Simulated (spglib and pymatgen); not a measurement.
A powder of HoZrCo4 is cubic.

Simulated powder pattern, Cu Kα, λ = 1.54184 Å (kinematic, ideal powder, no thermal factors, no anomalous dispersion; the 18 strongest lines at most, above 1 %, up to 2θ = 90°):

```tsv
2θ (°)	I/Imax (%)
21.94	10
25.38	5.1
36.20	55
42.73	100
44.73	20
57.22	3.0
58.85	2.2
65.12	20
69.61	30
76.84	22
81.07	2.5
82.46	1.1
88.02	9.0
```

### Question
Assign Miller indices and find the cell.

### Answer
With 1/d² = (h² + k² + l²)/a², the values of sin²θ stand in the ratios 3 : 4 : 8 : 11 : 12 : 19 : 20 : 24 : 27 : 32 : 35 : 36 : 40. Centring F, a = 7.018 Å, b = 7.018 Å, c = 7.018 Å, α = 90.00°, β = 90.00°, γ = 90.00°. Lines: 21.94° (111), 25.38° (200), 36.20° (220), 42.73° (311), 44.73° (222), 57.22° (331), 58.85° (420), 65.12° (422), 69.61° (511)+(333), 76.84° (440), 81.07° (531), 82.46° (442)+(600), 88.02° (620). The structure behind the pattern has space group F-43m (No. 216); the lines alone need not fix it.

The structure is the DFT-relaxed one (GGA, GGA+U or r2SCAN) of Materials Project entry mp-1223821. By spglib and pymatgen, symprec 0.01 Å.
